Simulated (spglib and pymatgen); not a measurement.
Simulated powder pattern, Cu Kα1, λ = 1.54056 Å (kinematic, ideal powder, no thermal factors, no anomalous dispersion; the 14 strongest lines at most, above 1 %, up to 2θ = 90°):

```
2θ (°)  I/Imax (%)
------  ----------
18.04           37
25.27          100
25.38           13
32.40           68
36.29           17
37.09           19
40.41           16
40.88           25
45.82           18
48.22           36
49.09           14
55.80           24
59.30           20
59.33           14
```

Which structure gives this pattern?
A) Ti3O5, Cmcm (No. 63), a = 3.7715 Å, b = 9.8281 Å, c = 10.0115 Å, α = β = γ = 90.00°
B) TiO2, P4₂/mnm (No. 136), a = b = 4.5998 Å, c = 2.9592 Å, α = β = γ = 90.00°
C) TiO, P-62m (No. 189), a = b = 4.9891 Å, c = 2.8733 Å, α = β = 90.00°, γ = 120.00°
D) TiO2, Pbcn (No. 60), a = 4.5454 Å, b = 5.5196 Å, c = 4.9092 Å, α = β = γ = 90.00°

A, Ti3O5, Cmcm (No. 63), a = 3.7715 Å, b = 9.8281 Å, c = 10.0115 Å, α = β = γ = 90.00°

Other candidates: TiO, DFT-relaxed, Materials Project mp-1071163; TiO2, DFT-relaxed, Materials Project mp-2657; TiO2, DFT-relaxed, Materials Project mp-1439.

The structure is the DFT-relaxed one (GGA, GGA+U or r2SCAN) of Materials Project entry mp-8057. Analysis: spglib and pymatgen, 0.01 Å.
